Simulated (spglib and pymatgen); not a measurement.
# Ni2GeO4: one structure

Space group Fd-3m, origin choice 1 (No. 227); a = 8.221 Å, b = 8.221 Å, c = 8.221 Å, α = 90.00°, β = 90.00°, γ = 90.00°

```json
[
 {"atom": "Ni", "site": "16d", "symmetry": ".-3m", "x": "0.6250", "y": "0.6250", "z": "0.6250"},
 {"atom": "Ge", "site": "8a", "symmetry": "-43m", "x": "0.0000", "y": "0.0000", "z": "0.0000"},
 {"atom": "O", "site": "32e", "symmetry": ".3m", "x": "0.3753", "y": "0.3753", "z": "0.3753"}
]
```

Problem. Compute the powder pattern for neutron radiation (λ = 1.5401 Å).

Solution. Simulated powder pattern, neutron, λ = 1.5401 Å (kinematic, ideal powder, no thermal factors, coherent scattering alone; the 30 strongest lines at most, above 1 %, up to 2θ = 90°):

| 2θ (°) | I/Imax (%) | hkl |
|---|---|---|
| 18.67 | 4.7 | (111) |
| 30.73 | 8.7 | (220) |
| 36.20 | 50 | (311) |
| 44.01 | 43 | (400) |
| 48.20 | 2.2 | (331) |
| 54.63 | 6.3 | (422) |
| 58.25 | 30 | (511)+(333) |
| 63.99 | 100 | (440) |
| 67.31 | 2.9 | (531) |
| 72.66 | 4.2 | (620) |
| 75.79 | 15 | (533) |
| 80.93 | 23 | (444) |
| 83.97 | 2.2 | (551)+(711) |
| 89.01 | 6.7 | (642) |

Structure: Materials Project mp-22638, relaxed with DFT. Analysis: spglib and pymatgen, 0.01 Å.
